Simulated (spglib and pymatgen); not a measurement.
Rb₆HgSe₄ in P6₃mc

Space group P6₃mc (No. 186); a = b = 10.783 Å, c = 8.302 Å, α = β = 90.00°, γ = 120.00°

```json
[
 {"atom": "Rb", "site": "6c", "symmetry": ".m.", "x": "0.1491", "y": "0.2981", "z": "0.2050"},
 {"atom": "Rb", "site": "6c", "symmetry": ".m.", "x": "0.5268", "y": "0.0536", "z": "0.3788"},
 {"atom": "Hg", "site": "2b", "symmetry": "3m.", "x": "0.6667", "y": "0.3333", "z": "0.0002"},
 {"atom": "Se", "site": "2b", "symmetry": "3m.", "x": "0.3333", "y": "0.6667", "z": "0.1663"},
 {"atom": "Se", "site": "6c", "symmetry": ".m.", "x": "0.3863", "y": "0.1932", "z": "0.1007"}
]
```

All Rb atoms are moved by 0.15 Å along [001], the rest is kept.

Task: Which space group has the crystal after this change?

Result: Hexagonal, point group 6mm (order 12, from 12), Pearson symbol hP22. (No energy is implied.) Sites in one of the equivalent settings:

Space group P6₃mc (No. 186); a = 10.783 Å, b = 10.783 Å, c = 8.302 Å, α = 90.00°, β = 90.00°, γ = 120.00°

| atom | site | symmetry | x | y | z |
|---|---|---|---|---|---|
| Rb | 6c | .m. | 0.1491 | 0.2981 | 0.2230 |
| Rb | 6c | .m. | 0.5268 | 0.0536 | 0.3968 |
| Hg | 2b | 3m. | 0.6667 | 0.3333 | 0.0002 |
| Se | 2b | 3m. | 0.3333 | 0.6667 | 0.1663 |
| Se | 6c | .m. | 0.3863 | 0.1932 | 0.1007 |

Coordinates from mp-1190907 of the Materials Project (computed, not measured). Worked out with spglib and pymatgen to 0.01 Å.
